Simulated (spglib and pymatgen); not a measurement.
Simulated powder pattern, Cu Kα, λ = 1.54184 Å (kinematic, ideal powder, no thermal factors, no anomalous dispersion; the 14 strongest lines at most, above 1 %, up to 2θ = 90°):

```csv
2θ (°),I/Imax (%)
30.26,9.0
37.28,8.9
39.64,35
43.32,100
45.41,13
46.09,10
51.29,9.3
60.16,8.0
62.93,9.9
67.24,6.1
72.95,7.6
79.48,14
80.97,10
84.90,6.0
```

To which candidate does the pattern belong?
A) Tb6GaCo2, Immm (No. 71), a = 9.3014 Å, b = 9.6478 Å, c = 9.8925 Å, α = β = γ = 90.00°
B) Ti4Ga3Ni2, P-62m (No. 189), a = b = 7.3253 Å, c = 2.8209 Å, α = β = 90.00°, γ = 120.00°
C) Dy6GaCo2, Immm (No. 71), a = 9.2750 Å, b = 9.5443 Å, c = 9.9306 Å, α = β = γ = 90.00°
D) Ti6Ga16Co7, Fm-3m (No. 225), a = b = c = 11.8151 Å, α = β = γ = 90.00°

D, Ti6Ga16Co7, Fm-3m (No. 225), a = b = c = 11.8151 Å, α = β = γ = 90.00°

Other candidates: Dy6GaCo2, DFT-relaxed, Materials Project mp-1106164; Tb6GaCo2, DFT-relaxed, Materials Project mp-1188624; Ti4Ga3Ni2, DFT-relaxed, Materials Project mp-30705.

The structure is the DFT-relaxed one (GGA, GGA+U or r2SCAN) of Materials Project entry mp-1194136. Analysis: spglib and pymatgen, 0.01 Å.
